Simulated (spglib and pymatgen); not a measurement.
Space group P4/mmm (No. 123); a = 4.1770 Å, b = 4.1770 Å, c = 8.0789 Å, α = 90.00°, β = 90.00°, γ = 90.00°

```tsv
atom	site	symmetry	x	y	z
Ba	2h	4mm	0.5000	0.5000	0.2320
Sc	1a	4/mmm	0.0000	0.0000	0.0000
Cu	1b	4/mmm	0.0000	0.0000	0.5000
O	2f	mmm.	0.0000	0.5000	0.0000
O	2g	4mm	0.0000	0.0000	0.2753
```

Task: Decompose the zone-centre vibrations into irreducible representations and say which are IR or Raman active.

Result: Point group 4/mmm, 8 atoms in the primitive cell, 24 modes. Γ = 2A1g + 2Eg + 5A2u + B2u + 6Eu. Acoustic: A2u + Eu. IR active: 4A2u + 5Eu. Raman active: 2A1g + 2Eg. Silent: B2u. (Labels as in phonopy's character tables, standard setting.)

Coordinates from mp-1228350 of the Materials Project (computed, not measured). Worked out with spglib and pymatgen to 0.01 Å.
